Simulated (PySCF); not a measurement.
Gas-phase reaction: Si₂H₆ + 4 vinylsilane ⇌ (CH₃)₃SiH + 5 CH₃SiH

Computed with PySCF and rigid-rotor harmonic-oscillator thermochemistry at 1 bar. † marks an energy on the PBE0/def2-TZVP geometry and frequencies; other levels use their own. CCSD(T) freezes the core. 6-31G* has spherical d functions here. All species are closed-shell singlets. B3LYP is the form with VWN-RPA correlation. CH₃SiH: computed as isolated molecules; such fragments, hydroxides, amides, oligomers or adducts are transient or little studied in the gas. CCSD(T) isn't extrapolated to the basis-set limit. The harmonic model lacks anharmonicity and excited electronic states, which grow with temperature; levels with a mode under 35 cm⁻¹ are left out. Internal rotation in Si₂H₆, vinylsilane, (CH₃)₃SiH, CH₃SiH is treated as a harmonic vibration of one conformer, which makes the entropy rough.

| level | ΔE electronic, kJ | ΔH°(298 K), kJ | ΔS°(298 K), J/K | ΔG°(1400 K), kJ |
|---|---|---|---|---|
| B3LYP/6-31G* | 384 | 426 | 212 | 142 |
| B3LYP/def2-TZVP† | 412 | 451 | 218 | 157 |
| CCSD(T)/def2-SVP† | 416 | 455 | 218 | 161 |
| HF/6-31G* | 408 | 446 | 212 | 159 |
| HF/def2-TZVP† | 468 | 508 | 218 | 214 |
| r2SCAN/def2-TZVP† | 454 | 494 | 218 | 199 |
| LDA/def2-TZVP† | 400 | 440 | 218 | 145 |
| ωB97X-V/def2-TZVP† | 434 | 473 | 218 | 179 |
ΔH° is lowest at B3LYP/6-31G* and highest at HF/def2-TZVP†. No reference value is set beside these.
